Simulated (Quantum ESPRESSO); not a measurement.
**Several settings converged on CsBr (Pm-3m, 2 atoms in the cell)**

```
CELL_PARAMETERS angstrom
      4.26855     0.00000     0.00000
      0.00000     4.26855     0.00000
      0.00000     0.00000     4.26855
ATOMIC_POSITIONS crystal
  Cs 0.00000 0.00000 0.00000
  Br 0.50000 0.50000 0.50000
```

Base method: PBE, GBRV 1.5 ultrasoft (PBE) pseudopotentials (plane waves; Quantum ESPRESSO).

Base settings: ecutwfc = 40 Ry; ecutrho = 200 Ry; occupations = smearing; smearing = fd; degauss = 0.00147 Ry; potentials = {Cs: cs_pbe_v1.uspp.F.UPF, Br: br_pbe_v1.4.uspp.F.UPF}; K_POINTS = automatic 6 6 6 0 0 0; conv_thr = 1e-11 Ry; mixing_beta = 0.3.

**Zone-centre phonons against the cutoff**

In this ladder: occupations = fixed; smearing = default; degauss = default; nbnd = 12; ph.x.tr2_ph = 1e-14; ph.x.fildyn = dyn.G; ph.x.epsil = true; dynmat.x.fildyn = dyn.G; dynmat.x.asr = simple. Moved along: ecutrho.

The mesh stays at the base's, so the ladder's end is converged at best in this setting alone.

Frequencies are those of the unrelaxed cell, without the LO-TO term of polar crystals.

| ecutwfc | highest zone-centre frequency (cm⁻¹) | largest Born charge (mean of the diagonal) (e) |
|---|---|---|
| 20 Ry | 71.0 | 1.315 |
| 24 Ry | 69.5 | 1.320 |
| 28 Ry | 70.7 | 1.324 |
| 34 Ry | 70.9 | 1.326 |
| 40 Ry | 70.6 | 1.326 |
| 60 Ry | 70.7 | 1.326 |

Coarsest ecutwfc that holds the highest zone-centre frequency within 1 cm⁻¹ of the last step, with all finer ones: 28 Ry; the step before is off by 1.2 cm⁻¹.

Coarsest ecutwfc that holds the largest Born charge (mean of the diagonal) within 0.005 e of the last step, with all finer ones: 28 Ry; the step before is off by 0.006 e.

**Zone-centre phonons against the SCF threshold**

In this ladder: occupations = fixed; smearing = default; degauss = default; nbnd = 12; ph.x.tr2_ph = 1e-14; ph.x.fildyn = dyn.G; ph.x.epsil = true; dynmat.x.fildyn = dyn.G; dynmat.x.asr = simple.

The mesh stays at the base's, so the ladder's end is converged at best in this setting alone.

| conv_thr | largest Born charge (mean of the diagonal) (e) | mean ε∞ |
|---|---|---|
| 7.3e-05 Ry | 1.302 | 3.079 |
| 7.3e-07 Ry | 1.326 | 3.097 |
| 7.3e-09 Ry | 1.326 | 3.097 |
| 7.3e-11 Ry | 1.326 | 3.096 |
| 7.3e-13 Ry | 1.326 | 3.096 |

Coarsest conv_thr that holds the largest Born charge (mean of the diagonal) within 0.02 e of the last step, with all finer ones: 7.3e-07 Ry; the step before is off by 0.024 e.

Coarsest conv_thr that holds the mean ε∞ within 0.01 of the last step, with all finer ones: 7.3e-07 Ry; the step before is off by 0.018.

**The dielectric constant against the mesh**

In this ladder: occupations = fixed; smearing = default; degauss = default; nbnd = 12; ph.x.tr2_ph = 1e-14; ph.x.trans = false; ph.x.epsil = true; ph.x.zeu = true.

```csv
K_POINTS,largest Born charge (mean of the diagonal) (e),mean ε∞
automatic 2 2 2 0 0 0,1.648,3.810
automatic 4 4 4 0 0 0,1.332,3.121
automatic 6 6 6 0 0 0,1.326,3.096
automatic 11 11 11 0 0 0,1.327,3.094
```

Coarsest K_POINTS that holds the mean ε∞ within 0.05 of the last step, with all finer ones: automatic 4 4 4 0 0 0; the step before is off by 0.72.

Coarsest K_POINTS that holds the largest Born charge (mean of the diagonal) within 0.005 e of the last step, with all finer ones: automatic 6 6 6 0 0 0; the step before is off by 0.006 e.

On the base run: the starting cell has typed, rounded lattice constants, without a prior relaxation at this level. Its lattice was rescaled by up to half a per cent.
